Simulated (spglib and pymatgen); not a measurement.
Data:

```
LuB2Ru3
1.0
    5.43879     0.00000     0.00000
   -2.71939     4.71013     0.00000
    0.00000     0.00000     3.01059
Lu B Ru
1 2 3
Direct
  0.00000   0.00000   0.00000
  0.66667   0.33333   0.00000
  0.33333   0.66667   0.00000
  0.50000   0.00000   0.50000
  0.50000   0.50000   0.50000
  0.00000   0.50000   0.50000
```

Q: What is the symmetry of this crystal? Give space group, standard cell and sites.

A: Hexagonal, point group 6/mmm, Pearson symbol hP6; the primitive cell holds 6 atoms. Sites, in one of the equivalent choices of origin:

Space group P6/mmm (No. 191); a = b = 5.4388 Å, c = 3.0106 Å, α = β = 90.00°, γ = 120.00°

```json
[
 {"atom": "Lu", "site": "1a", "symmetry": "6/mmm", "x": "0.0000", "y": "0.0000", "z": "0.0000"},
 {"atom": "B", "site": "2c", "symmetry": "-6m2", "x": "0.3333", "y": "0.6667", "z": "0.0000"},
 {"atom": "Ru", "site": "3g", "symmetry": "mmm", "x": "0.5000", "y": "0.5000", "z": "0.5000"}
]
```

The structure is the DFT-relaxed one (GGA, GGA+U or r2SCAN) of Materials Project entry mp-5578. (spglib and pymatgen; tolerance 0.01 Å.)
